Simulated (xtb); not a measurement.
Job for xtb: GFN-FF on C3H7B (SMILES C=CBC), a point of a torsion scan.

```
$ xtb mol.xyz --gfnff --sp --chrg 0 --uhf 0
11

C      1.60922188     0.56787606     0.32770938
C      1.07692887    -0.53562471    -0.19617461
B     -0.43063207    -0.74041046    -0.50139622
C     -1.52828217     0.18095617     0.14884520
H      0.99851292     1.41369376     0.60121932
H      2.67046779     0.68770500     0.48944970
H      1.76862963    -1.33073381    -0.45991945
H     -0.74275168    -1.57596082    -1.26495189
H     -1.56649164     1.11583170    -0.41302886
H     -1.30941426     0.45571744     1.17845295
H     -2.52896943    -0.24252106     0.11707267
```

Task: Give the final energy of this run.

Result: -1.5688 hartree.
